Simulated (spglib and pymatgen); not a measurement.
This cell was written in a non-standard basis with a shifted origin.

```yaml
crystal:
  lattice:
    - [-0.54439, 0.00000, 8.32487]
    - [8.72113, 0.00000, 0.00000]
    - [3.81618, 2.63255, 8.32487]
  atoms:
    - { symbol: Er, position: [0.87113, 0.93765, 0.76932] }
    - { symbol: Er, position: [0.37307, 0.60253, 0.76932] }
    - { symbol: Er, position: [0.24609, 0.93395, 0.76932] }
    - { symbol: Er, position: [0.74803, 0.59883, 0.76932] }
    - { symbol: Mn, position: [0.30958, 0.26824, 0.76932] }
    - { symbol: Mn, position: [0.55468, 0.42829, 0.27986] }
    - { symbol: Mn, position: [0.57576, 0.93883, 0.25878] }
    - { symbol: Mn, position: [0.04340, 0.59765, 0.27986] }
    - { symbol: Mn, position: [0.80958, 0.26824, 0.76932] }
    - { symbol: Mn, position: [0.06448, 0.10819, 0.25878] }
    - { symbol: Mn, position: [0.05504, 0.43624, 0.76932] }
    - { symbol: Mn, position: [0.56412, 0.10024, 0.76932] }
```

### Question
Determine the space group and list the independent atoms.

### Answer
Monoclinic, point group 2/m, Pearson symbol mS24; the primitive cell holds 12 atoms. Sites, in one of the equivalent choices of origin:

Space group C2/m (No. 12); a = 8.7211 Å, b = 5.2651 Å, c = 8.3427 Å, α = 90.00°, β = 93.74°, γ = 90.00°

| atom | site | symmetry | x | y | z |
|---|---|---|---|---|---|
| Er | 4i | m | 0.1694 | 0.5000 | 0.0615 |
| Er | 4i | m | 0.3343 | 0.0000 | 0.5635 |
| Mn | 2a | 2/m | 0.0000 | 0.0000 | 0.0000 |
| Mn | 2c | 2/m | 0.5000 | 0.5000 | 0.5000 |
| Mn | 4i | m | 0.1680 | 0.0000 | 0.2455 |
| Mn | 8j | 1 | 0.4153 | 0.2553 | 0.2556 |

Structure: Materials Project mp-1095567, relaxed with DFT. (spglib and pymatgen; tolerance 0.01 Å.)
